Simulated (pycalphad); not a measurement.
All values are pycalphad results on the COST 507 light-alloy database (1999) (1 atm), not direct measurements. The database dates from 1999; later assessments differ in places, in temperatures and in the compounds included. Diffusion is slow at the low end, where real alloys seldom reach equilibrium.

Mg-1Cu (at.%): equilibrium cooling sequence

```tsv
T (K)	phases above	phases below
914.6	LIQUID	HCP_A3 + LIQUID
759.7	HCP_A3 + LIQUID	CUMG2 + HCP_A3
```

Changes were sought between steps of 25 K, so a narrower field can be missed.

Database names, with the compositions (at.%) that they take in these runs: CUMG2: Mg 67 Cu 33. HCP_A3 is hcp.
